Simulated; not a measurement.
## What HfGeO3 (built on the sites of a database entry of TiPbO3) distorts into

Aim: this structure of HfGeO3 (built on the sites of a database entry of TiPbO3) is to be tested for unstable modes, and one is followed downhill.

Main program and level: unnamed code; DFT PBEsol, scalar-relativistic, plane waves, PAW.

Most raw output is cut from this account.

The structure was built from a prototype and need not be the compound's stable phase.

### 1. The starting structure

The structure is cubic, space group Pm-3m (No. 221). The conventional cell has a = 4.065 Å, b = 4.065 Å, c = 4.065 Å, α = 90.00°, β = 90.00°, γ = 90.00°. Hf has 6 O at 2.03 Å nearest. Nearest to Ge lie 12 O at 2.87 Å. O has 2 Hf at 2.03 Å nearest. Farther neighbours and most contacts between anions are not listed.

### 2. Phonons on a q mesh

The cell comes from relaxations at this level that are not shown. Stability and thermal properties need the whole zone. Linear response on a 2×2×2 q mesh gives force constants as far as a supercell of that size would, and the tensors from the zone-centre run are typed in so that the long-range dipole term is interpolated apart.

Contents of input.yaml:

```yaml
crystal:
  lattice:
    - [4.0652779879, 0.0, 0.0]
    - [0.0, 4.0652779879, 0.0]
    - [0.0, 0.0, 4.0652779879]
  atoms:
    - { symbol: Hf, position: [0.5, 0.5, 0.5] }
    - { symbol: Ge, position: [0.0, 0.0, 0.0] }
    - { symbol: O, position: [0.0, 0.5, 0.5] }
    - { symbol: O, position: [0.5, 0.0, 0.5] }
    - { symbol: O, position: [0.5, 0.5, 0.0] }
kpoints:
  mp_grid: { grid: [6, 6, 6] }
hamiltonian:
  xc: pbesol
scf:
  occupations: { method: fixed }
output:
  eigenvalues: true
phonons:
  method: dfpt
  qmesh: [2, 2, 2]
  temperatures: { t_max: 1000, t_step: 50 }
  qpath:
    path:
      - [[0.0, 0.0, 0.0], [0.0, 0.5, 0.0], [0.5, 0.5, 0.0], [0.0, 0.0, 0.0], [0.5, 0.5, 0.5], [0.0, 0.5, 0.0]]
      - [[0.5, 0.5, 0.5], [0.5, 0.5, 0.0]]
    npoints: 10
  non_analytic_term:
    high_frequency_dielectric_tensor: [[8.3579, 0.0, 0.0], [0.0, 8.3579, 0.0], [0.0, 0.0, 8.3579]]
    born_effective_charges:
      - { species: Hf, tensor: [[5.5765, 0.0, 0.0], [0.0, 5.5765, 0.0], [0.0, 0.0, 5.5765]] }
      - { species: Ge, tensor: [[4.5159, 0.0, 0.0], [0.0, 4.5159, 0.0], [0.0, 0.0, 4.5159]] }
      - { species: O, tensor: [[-4.7441, 0.0, 0.0], [0.0, -2.6742, 0.0], [0.0, 0.0, -2.6742]] }
      - { species: O, tensor: [[-2.6742, 0.0, 0.0], [0.0, -4.7441, 0.0], [0.0, 0.0, -2.6742]] }
      - { species: O, tensor: [[-2.6742, 0.0, 0.0], [0.0, -2.6742, 0.0], [0.0, 0.0, -4.7441]] }
    source: "zone-centre run at this cell"
```

Command:

```sh
$ dft run input.yaml --threads 4 --pin off --max-ram 7168MiB --backend cpu --events-out ev --progress --plain --runs-dir out
```

Wall time 2 min (4 threads of Arm Neoverse V1, shared host); peak memory 0.79 GiB.

Numbers from this step:

```
gap on the k-mesh                                       : 1.454 eV
volume per atom                                         : 13.44 Å³
sum-rule residual before enforcement                    : 8.19e-5 eV/Å²
lowest frequency on the path                            : -268.7 cm⁻¹
point group                                             : m-3m
highest frequency on the path or at a solved wavevector : 900.2 cm⁻¹
highest optical mode at the zone centre (no LO-TO term) : 634.9 cm⁻¹
lowest optical zone-centre mode                         : -235.4 cm⁻¹
lowest mode on the q mesh (acoustic modes at Γ apart)   : -268.8 cm⁻¹
```

Frequencies (cm⁻¹) solved at each irreducible wavevector; negative means imaginary. Frequencies by wavevector, by row:

```
q in reciprocal lattice units  star  mode 1  mode 2  mode 3  mode 4  mode 13  mode 14  mode 15
                        0 0 0     1  -235.4  -235.4  -235.4  -156.2    634.9    634.9    634.9
                     0 0 -0.5     3  -167.7  -167.7  -139.8  -139.8    632.4    632.4    822.3
                  0 -0.5 -0.5     3  -268.8  -209.9  -209.9  -100.5      630    704.5    869.9
               -0.5 -0.5 -0.5     1  -265.6  -265.6  -265.6  -170.5    696.7    696.7    900.2
```

Interpolated from a 2×2×2 q mesh, rough between the solved points, with the LO-TO term (at Γ the limit along the path; where Γ stands inside the path, tables give the limit on arrival). Phonon branches along the path, in cm⁻¹:

```
    point  branch 1  branch 2  branch 3  branch 4  branch 12  branch 13  branch 14  branch 15
        Γ      -235      -235      -156      -156        280        635        635        726
  halfway      -210      -210      -141      -127        293        634        634        774
        X      -168      -168      -140      -140        307        632        632        822
  halfway      -230      -184      -181      -142        322        631        678        838
        M      -269      -210      -210      -100        329        630        704        870
  halfway      -230      -182      -182      -143        312        633        668        796
        Γ      -235      -235      -156      -156        280        635        635        726
  halfway      -216      -216      -201      -133        316        668        668        815
        R      -266      -266      -266      -170        301        697        697        900
  halfway      -227      -226      -191      -159        320        667        682        853
        X      -168      -168      -140      -140        307        632        632        822
jump to R      -266      -266      -266      -170        301        697        697        900
  halfway      -267      -227      -227      -150        315        671        701        880
        M      -269      -210      -210      -100        329        630        704        870
```

Symmetry leaves 4 wavevectors to solve. The lowest mode among them, the acoustic zeros apart, lies at q = (0, -0.5, -0.5) and is imaginary, 268.8i cm⁻¹, so the energy falls along it.

### 3. The mode frozen in, largest atomic shift 0 Å

The mode followed lies at q = (-0.5, -0.5, -0.5) with frequency 265.6i cm⁻¹ and is 3-fold degenerate, one of the unstable modes though not the softest. At small amplitude the distorted cell has space group no. 140 by a symmetry search on the positions. The undistorted cell that holds it gives the zero of energy on the same k mesh.

System of this step: HfGeO3 (built on the sites of a database entry of TiPbO3). It takes space group Pm-3m (No. 221, cubic). The conventional cell has a = 4.065 Å, b = 4.065 Å, c = 4.065 Å, α = 90.00°, β = 90.00°, γ = 90.00°. Hf has 6 O at 2.03 Å nearest. Ge has 12 O at 2.87 Å nearest. O has 2 Hf at 2.03 Å nearest. Farther neighbours and most contacts between anions are not listed.

Contents of input.yaml:

```yaml
crystal:
  lattice:
    - [4.0652779879, 4.0652779879, 0.0]
    - [4.0652779879, 0.0, 4.0652779879]
    - [4.0652779879, 0.0, -4.0652779879]
  atoms:
    - { symbol: Hf, position: [0.5, 0.25, 0.75] }
    - { symbol: Hf, position: [0.5, 0.75, 0.25] }
    - { symbol: Ge, position: [0.0, 0.5, 0.5] }
    - { symbol: Ge, position: [0.0, 0.0, 0.0] }
    - { symbol: O, position: [0.5, 0.0, 0.5] }
    - { symbol: O, position: [0.5, 0.5, 0.0] }
    - { symbol: O, position: [0.0, 0.0, 0.5] }
    - { symbol: O, position: [0.0, 0.5, 0.0] }
    - { symbol: O, position: [0.5, 0.5, 0.5] }
    - { symbol: O, position: [0.5, 0.0, 0.0] }
kpoints:
  mp_grid: { grid: [6, 6, 6] }
hamiltonian:
  xc: pbesol
scf:
  occupations: { method: gaussian, width: 0.02 }
output:
  forces: true
  stress: true
  eigenvalues: true
```

Run time: 3.2 s. Hardware: 4 threads; peak memory 0.6 GiB; 12 s of CPU time.

Numbers from this step:

```
pressure                         : -0.006522 GPa
energy from the undistorted cell : 0 meV/atom
```

At this level the gap is 1.45 eV on the k-mesh of the self-consistent run, which can miss the band edges.

### 4. The mode frozen in, largest atomic shift 0.6 Å

The atoms are moved along the unstable eigenvector, the largest shift by 0.6 Å, with the cell fixed.

Changes to input.yaml since step 3:

```diff
@@ -10,8 +10,8 @@
     - { symbol: Ge, position: [0.0, 0.0, 0.0] }
-    - { symbol: O, position: [0.5, 0.0, 0.5] }
-    - { symbol: O, position: [0.5, 0.5, 0.0] }
+    - { symbol: O, position: [0.5, 0.0737956914, 0.4262043086] }
+    - { symbol: O, position: [0.5, 0.4262043086, 0.0737956914] }
     - { symbol: O, position: [0.0, 0.0, 0.5] }
     - { symbol: O, position: [0.0, 0.5, 0.0] }
-    - { symbol: O, position: [0.5, 0.5, 0.5] }
-    - { symbol: O, position: [0.5, 0.0, 0.0] }
+    - { symbol: O, position: [0.5, 0.5737956914, 0.5737956914] }
+    - { symbol: O, position: [0.5, -0.0737956914, -0.0737956914] }
 kpoints:
```

Elapsed: 5.2 s, on 4 threads; peak memory 0.66 GiB.

Numbers from this step:

```yaml
pressure: -7.680 GPa
gap_on_the_k_mesh: 1.365 eV
energy_from_the_undistorted_cell: -128.3 meV/atom
```

The energy, extrapolated to zero smearing, is -128.34 meV/atom against the undistorted cell.

The run ends at a pressure of -7.68 GPa, with forces up to 0.034 eV/Å.

### 5. Energy along the mode, all amplitudes (two of the runs are shown above)

An imaginary frequency means negative curvature, so the energy should fall and then rise again as anharmonic terms take over.

This step gave:

```
depth at the lowest point sampled  : 128.3 meV/atom
largest atomic shift at that point : 0.6 Å
```

Energy from the parent against largest atomic shift:

```
largest atomic shift (Å)  energy from the parent (meV/atom)
                   0.000                                  0
                   0.040                              -1.32
                   0.080                              -5.22
                   0.140                              -15.5
                   0.220                              -35.6
                   0.320                              -66.8
                   0.450                               -106
                   0.600                               -128
```

Displacement at unit largest shift by atom:

```
atom  x (Å)  y (Å)  z (Å)  size
 Hf1   0.00   0.00   0.00  0.00
 Hf2   0.00   0.00   0.00  0.00
 Ge3   0.00   0.00   0.00  0.00
 Ge4   0.00   0.00   0.00  0.00
  O5   0.00   0.00   1.00  1.00
  O6   0.00   0.00  -1.00  1.00
  O7   0.00   0.00   0.00  0.00
  O8   0.00   0.00   0.00  0.00
  O9   1.00   0.00   0.00  1.00
 O10  -1.00   0.00   0.00  1.00
```

The lowest of the steps tried is the last one, at 0.6 Å, 128 meV/atom below the parent; the bottom of the well need not coincide with a step.

### 6. Relaxing from the distorted cell

Starting from the lowest point found, all atoms and the cell are let go, so that strain and other modes of the same symmetry can join in.

Changes to input.yaml since step 4:

```diff
@@ -21,3 +21,3 @@
 scf:
-  occupations: { method: gaussian, width: 0.02 }
+  occupations: { method: fixed }
 output:
@@ -26 +26,6 @@
   eigenvalues: true
+relax:
+  adjacent_minimum: "off"
+  f_tol: 0.002
+  max_steps: 120
+  cell: { stress_tol: 0.03 }
```

The job ended after 48 s (4 threads; peak memory 0.69 GiB).

Relaxation path:

```
step  energy less that of the first step (eV)  largest force component (eV/Å)  pressure (GPa)  volume (Å³)
   1                                   0.0000                          0.0339           -7.68       134.37
   2                                  -0.2226                          0.0707            3.65       124.64
   3                                  -0.2418                          0.0276           -0.18       127.42
   4                                  -0.2433                          0.0150           -0.01       127.26
   5                                  -0.2436                          0.0035            0.02       127.24
   6                                  -0.2436                          0.0008           -0.01       127.25
  7*                                  -0.2229                          0.0019           -0.31       127.25
   8                                  -0.2241                          0.0002            0.00       127.01
  9*                                  -0.2233                          0.0001           -0.01       127.01
```

Relaxation steps marked * repeat the geometry before them on a plane-wave basis chosen anew for their cell, so energy and pressure can jump there.

The run keeps the 16 symmetry operations that it works with, so distortions that break them were not tested.

```
conventional cell, symmetrised  before  after  change
                         a (Å)   5.749  5.588  -2.8 %
                         b (Å)   5.749  5.588  -2.8 %
                         c (Å)   8.131  8.136  +0.1 %
              volume (Å³/atom)   13.44  12.70  -5.5 %
```

The atoms that moved most (Å, as changes of fractional coordinates times the final cell):

```
atom      dx     dy      dz  length
  O9   0.049  0.000   0.000   0.049
  O6   0.000  0.000  -0.049   0.049
 O10  -0.049  0.000   0.000   0.049
  O5   0.000  0.000   0.049   0.049
```

The relaxed structure:

```cif
data_structure
_symmetry_space_group_name_H-M 'P 1'
_symmetry_Int_Tables_number 1
_cell_length_a 5.6710
_cell_length_b 5.5876
_cell_length_c 5.5876
_cell_angle_alpha 90.000
_cell_angle_beta 60.485
_cell_angle_gamma 60.485
_cell_volume 127.01
loop_
_atom_site_label
_atom_site_type_symbol
_atom_site_fract_x
_atom_site_fract_y
_atom_site_fract_z
_atom_site_occupancy
Hf1 Hf 0.50000 0.25000 0.75000 1
Hf2 Hf 0.50000 0.75000 0.25000 1
Ge3 Ge 0.00000 0.50000 0.50000 1
Ge4 Ge 0.00000 0.00000 0.00000 1
O5 O 0.50000 0.07999 0.42001 1
O6 O 0.50000 0.42001 0.07999 1
O7 O 0.00000 0.00000 0.50000 1
O8 O 0.00000 0.50000 0.00000 1
O9 O 0.50000 0.57999 0.57999 1
O10 O 0.50000 0.92001 0.92001 1
```

This step gave:

```
pressure          : -0.01139 GPa
gap on the k-mesh : 1.282 eV
volume per atom   : 12.70 Å³
```

The distorted start has space group I4/mcm; the relaxation ends in I4/mcm.

### 7. Results

| Item | Value |
| --- | --- |
| unstable mode of the parent | q = (-0.5, -0.5, -0.5), 266i cm⁻¹ |
| depth at the lowest point sampled | 128 meV/atom |
| largest atomic shift at that point | 0.6 Å |
| space group reached (within 0.01 Å) | I4/mcm |
| energy gained over the parent (first relaxation, on the mesh of the frozen mode) | 151 meV/atom |
| volume per atom, phase reached | 12.7 Å³ |
| gap on the k-mesh, phase reached | 1.28 eV |

**Reading.** Along this mode the structure falls into I4/mcm, 151 meV/atom below the parent. At the parent's cell the well is 128.3 meV/atom deep on the steps tried, with its lowest point at a shift of 0.6 Å. That is the last step tried, so the steps alone don't bracket the bottom of the well. Relaxing atoms and cell changes the gain by +22.33 meV/atom against the lowest step (energies at zero smearing). The modes of the phase reached were not computed on this path. Of the 4 patterns followed to their end from this parent, this one ends 90.6 meV/atom above the lowest, Imma. Another end point lies within 1 meV/atom; how such a difference moves with mesh and cutoff was not tested. Each path keeps the symmetry of its pattern, so a lower phase may lie along a pattern not tried. The q mesh stands for a supercell only 8.1 Å across, so branches between the solved wavevectors are rough. Spin-orbit coupling is left out, which can matter for the heavy elements here. The starting cell was built on a prototype and not taken from a measurement, so the phase need not exist.

[Logs are printed without paths, hosts, clocks, repeated set-up lines and the standing remarks that a program may print on its own settings, such as how far it seeks lower states.]

[Hosts, paths, dates, database ids (printed as entryN), source tags and the programs' standing remarks are cut or masked in the printed files.]
